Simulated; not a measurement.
Breaking a bond: AlH, singlet.

- CASSCF(4,5)/cc-pVQZ
- RCCSD = CCSD on RHF/cc-pVQZ, frozen core run with an electronic-structure code

The active space was taken from AVAS on the full valence shells. The lowest solution found at each distance is kept, so the active orbitals can change their character along the curve. Natural occupation numbers of the active orbitals and the T1 diagnostic of RCCSD:

| R / Å | occupations | T1 |
|---|---|---|
| 1.23 | 1.99 1.85 0.08 0.08 0.01 | 0.015 |
| 1.34 | 1.99 1.85 0.07 0.07 0.01 | 0.014 |
| 1.40 | 1.99 1.85 0.07 0.07 0.01 | 0.014 |
| 1.49 | 1.98 1.86 0.07 0.07 0.02 | 0.014 |
| 1.58 | 1.98 1.86 0.07 0.07 0.02 | 0.014 |
| 1.59 | 1.98 1.86 0.07 0.07 0.02 | 0.014 |
| 1.66 | 1.98 1.86 0.07 0.07 0.02 | 0.014 |
| 1.70 | 1.98 1.86 0.07 0.07 0.02 | 0.014 |
| 1.79 | 1.97 1.86 0.07 0.07 0.03 | 0.015 |
| 1.84 | 1.97 1.87 0.07 0.07 0.03 | 0.015 |
| 1.91 | 1.97 1.87 0.06 0.06 0.04 | 0.015 |
| 2.04 | 1.96 1.87 0.06 0.06 0.05 | 0.017 |
| 2.23 | 1.94 1.87 0.06 0.06 0.06 | 0.021 |
| 2.52 | 1.92 1.86 0.10 0.06 0.06 | 0.031 |
| 2.74 | 1.91 1.84 0.14 0.06 0.06 | 0.043 |
| 2.93 | 1.90 1.81 0.18 0.05 0.05 | 0.057 |
| 3.33 | 1.90 1.70 0.29 0.05 0.05 | 0.095 |
| 3.67 | 1.91 1.58 0.42 0.05 0.05 | 0.138 |
| 4.08 | 1.91 1.41 0.58 0.05 0.05 | — |
| 4.42 | 1.91 1.30 0.70 0.05 0.05 | — |

A dash means that the run gave no value there, or that the column was ended at a point which the program doubted or which failed a test of continuity chosen for this set; such a test can also cut sound points.

The T1 diagnostic of CCSD on the restricted reference of RCCSD exceeds 0.045 at 2.93 to 6.65 Å.
